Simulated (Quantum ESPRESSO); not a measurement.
```yaml
crystal:
  lattice:
    - [0.00000, 4.33986, 4.47137]
    - [4.33986, 0.00000, 4.47137]
    - [4.33986, 4.33986, 0.00000]
  atoms:
    - { symbol: Na, position: [0.00000, 0.00000, 0.00000] }
    - { symbol: In, position: [0.50000, 0.50000, 0.50000] }
    - { symbol: H, position: [0.18371, 0.18371, 0.45332] }
    - { symbol: H, position: [0.81629, 0.81629, 0.54668] }
    - { symbol: H, position: [0.82074, 0.54668, 0.81629] }
    - { symbol: H, position: [0.17926, 0.45332, 0.18371] }
    - { symbol: H, position: [0.18371, 0.18371, 0.17926] }
    - { symbol: H, position: [0.81629, 0.81629, 0.82074] }
    - { symbol: H, position: [0.54668, 0.82074, 0.81629] }
    - { symbol: H, position: [0.45332, 0.17926, 0.18371] }
    - { symbol: N, position: [0.25000, 0.25000, 0.25000] }
    - { symbol: N, position: [0.75000, 0.75000, 0.75000] }
    - { symbol: F, position: [0.26125, 0.26125, 0.73875] }
    - { symbol: F, position: [0.73875, 0.73875, 0.26125] }
    - { symbol: F, position: [0.74224, 0.25776, 0.25776] }
    - { symbol: F, position: [0.25776, 0.74224, 0.74224] }
    - { symbol: F, position: [0.25776, 0.74224, 0.25776] }
    - { symbol: F, position: [0.74224, 0.25776, 0.74224] }
```
The cell was made here from a computed Materials Project entry: strained by +2 % along the cube axis and by -1 % across it, atoms relaxed (PBE without dispersion, pw.x of a modified build of Quantum ESPRESSO, symmetry kept). The parent is NaInH8(NF3)2 in Fm-3m; whether this form has been observed was not checked. Stability against distortions was not tested.

A lattice sum over point charges, one formal value an element (Na +1, In +3, H +1, N -3, F -1), with no Sternheimer factor, costs far less than a self-consistent run. Taken along the main axis of each site's self-consistent tensor, it gives:

| site | V along that axis, point charges (a.u.) |
|---|---|
| Na (atom 1) | 0.007 |
| In (atom 2) | 0.003 |
| H (atoms 3, 4, 5, 6, 7, 8, …) | -0.724 |
| F1 (atoms 13, 14) | 0.082 |
| F2 (atoms 15, 16, 17, 18) | 0.090 |

Task: How do the values of the PAW reconstruction of the field gradient on a scalar-relativistic PBE ground state (Quantum ESPRESSO, JTH datasets) compare?

Result: 
```
site  Vzz, PAW (a.u.)  PAW over point charges
----  ---------------  ----------------------
Na              0.060                     8.4
In              0.211                       –
H               0.317                    -0.4
F1              0.825                      10
F2              0.837                     9.3
```
Along that axis the sign differs on H.  Cores are frozen. Against all-electron runs on small test molecules, this scheme's |Vzz| missed by −17 % on In, −3 to +1 % on H, −6 to +4 % (−29 % in KF) on F. Na had no test against all-electron runs. Spin–orbit coupling is left out, a limit on In.
